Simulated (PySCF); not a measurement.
Gas-phase reaction: 2 F + CF2 → CF4

Computed with PySCF and rigid-rotor harmonic-oscillator thermochemistry at 1 bar. The comparison is the NASA 1993 polynomial table, which mixes measured and estimated data. After a fit of one offset per element over all species, the range-separated, M06-2X, PBE0/def2-QZVP and CCSD(T)/def2-TZVPP enthalpies, where run, lie to one side of the table for CF2 (-21 kJ/mol): a fault of the table's entry, another state or a shared error of the levels is possible; this was not checked at source. † marks an energy on the PBE0/def2-TZVP geometry and frequencies. Open shells (unrestricted): F (multiplicity 2, electronic degeneracy 6); the rest are closed-shell singlets. Spin-orbit splitting is ignored; it lowers the true energy and changes the entropy of F. The harmonic model lacks anharmonicity and excited electronic states, which grow with temperature; levels with a mode under 35 cm⁻¹ are left out. The table's entry may be an old estimate for CF2 (not checked at source).

```json
[
 {"level": "table", "ΔH°(298 K), kJ": "-909.9", "minus table": "-", "ΔG°(1000 K), kJ": "-606.6"},
 {"level": "BLYP/def2-TZVP†", "ΔH°(298 K), kJ": "-873.5", "minus table": "36.4", "ΔG°(1000 K), kJ": "-568.5"},
 {"level": "M06-2X/def2-TZVP†", "ΔH°(298 K), kJ": "-912.2", "minus table": "-2.3", "ΔG°(1000 K), kJ": "-607.2"},
 {"level": "PBE0/def2-SVP†", "ΔH°(298 K), kJ": "-951.8", "minus table": "-41.9", "ΔG°(1000 K), kJ": "-646.9"},
 {"level": "LDA/def2-TZVP†", "ΔH°(298 K), kJ": "-1132.3", "minus table": "-222.4", "ΔG°(1000 K), kJ": "-827.3"},
 {"level": "ωB97M-V/def2-TZVP†", "ΔH°(298 K), kJ": "-897.5", "minus table": "12.4", "ΔG°(1000 K), kJ": "-592.5"}
]
```
